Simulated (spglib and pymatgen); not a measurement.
Simulated powder pattern, Cu Kα1, λ = 1.54056 Å (kinematic, ideal powder, no thermal factors, no anomalous dispersion; the 14 strongest lines at most, above 1 %, up to 2θ = 90°):

| 2θ (°) | I/Imax (%) |
|---|---|
| 38.23 | 52 |
| 38.31 | 55 |
| 38.84 | 63 |
| 40.90 | 100 |
| 40.96 | 21 |
| 40.98 | 94 |
| 41.08 | 20 |
| 45.51 | 95 |
| 47.59 | 18 |
| 48.09 | 43 |
| 48.19 | 41 |
| 49.35 | 94 |
| 52.72 | 27 |
| 52.90 | 27 |

**Question.** Which structure gives this pattern?
A. Mn4CoNi3Ge4, Pm (No. 6), a = 5.9538 Å, b = 3.6902 Å, c = 7.0969 Å, α = γ = 90.00°, β = 90.22°
B. PrMnCoGe2, I-4m2 (No. 119), a = b = 4.0782 Å, c = 10.5742 Å, α = β = γ = 90.00°
C. Mn2Co2SiGe, Pmc2₁ (No. 26), a = 3.7134 Å, b = 6.9595 Å, c = 5.7709 Å, α = β = γ = 90.00°
D. Pr2Mn3CoGe4, P-4m2 (No. 115), a = b = 4.0618 Å, c = 10.8997 Å, α = β = γ = 90.00°

**Answer.** A, Mn4CoNi3Ge4, Pm (No. 6), a = 5.9538 Å, b = 3.6902 Å, c = 7.0969 Å, α = γ = 90.00°, β = 90.22°

Other candidates: Mn2Co2SiGe, DFT-relaxed, Materials Project mp-1222109; PrMnCoGe2, DFT-relaxed, Materials Project mp-1219804; Pr2Mn3CoGe4, DFT-relaxed, Materials Project mp-1220027.

Coordinates from mp-1222036 of the Materials Project (computed, not measured). Worked out with spglib and pymatgen to 0.01 Å.
